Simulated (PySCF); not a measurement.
Gas-phase reaction: SiF2 + 2 SiH + SiH2F2 = 4 SiHF

Energies from PySCF, thermal terms from the rigid-rotor harmonic-oscillator model, ideal gas at 1 bar. † marks an energy on the PBE0/def2-TZVP geometry and frequencies; other levels use their own. Open shells (unrestricted): SiH (multiplicity 2); the rest are closed-shell singlets. Spin-orbit splitting is ignored; it lowers the true energy and changes the entropy of SiH. SiHF: computed as isolated molecules; such fragments, hydroxides, amides, oligomers or adducts are transient or little studied in the gas.

```tsv
level	ΔH°(298 K), kJ
HF/def2-TZVP†	140
M06-2X/def2-TZVP†	___
PBE/def2-SVP	___
ωB97M-V/def2-TZVP†	21
ωB97X-V/def2-TZVP†	44
```

Question: Fill in the missing entries.

Answer: 
- M06-2X/def2-TZVP†, ΔH°(298 K), kJ: 46
- PBE/def2-SVP, ΔH°(298 K), kJ: 34
